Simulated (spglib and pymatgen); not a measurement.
Space group P2₁/c (No. 14); a = 5.564 Å, b = 5.829 Å, c = 9.702 Å, α = 90.00°, β = 123.45°, γ = 90.00°

```csv
atom,site,symmetry,x,y,z
Na,2d,-1,0.5000,0.0000,0.5000
Na,4e,1,0.7185,0.0640,0.2384
In,2a,-1,0.0000,0.0000,0.0000
F,4e,1,0.2577,0.2942,0.0832
F,4e,1,0.1014,0.9277,0.2376
F,4e,1,0.3654,0.8197,0.0582
```

### Question
Expand the sites to the full conventional cell.

### Answer
20 atoms, in fractional coordinates:

```tsv
atom	x	y	z
Na	0.5000	0.0000	0.5000
Na	0.5000	0.5000	0.0000
Na	0.2815	0.5640	0.2616
Na	0.2815	0.9360	0.7616
Na	0.7185	0.0640	0.2384
Na	0.7185	0.4360	0.7384
In	0.0000	0.0000	0.0000
In	0.0000	0.5000	0.5000
F	0.2577	0.2058	0.5832
F	0.2577	0.2942	0.0832
F	0.7423	0.7058	0.9168
F	0.7423	0.7942	0.4168
F	0.1014	0.5723	0.7376
F	0.1014	0.9277	0.2376
F	0.8986	0.0723	0.7624
F	0.8986	0.4277	0.2624
F	0.3654	0.6803	0.5582
F	0.3654	0.8197	0.0582
F	0.6346	0.1803	0.9418
F	0.6346	0.3197	0.4418
```

The structure is the DFT-relaxed one (GGA, GGA+U or r2SCAN) of Materials Project entry mp-1210420. Worked out with spglib and pymatgen to 0.01 Å.
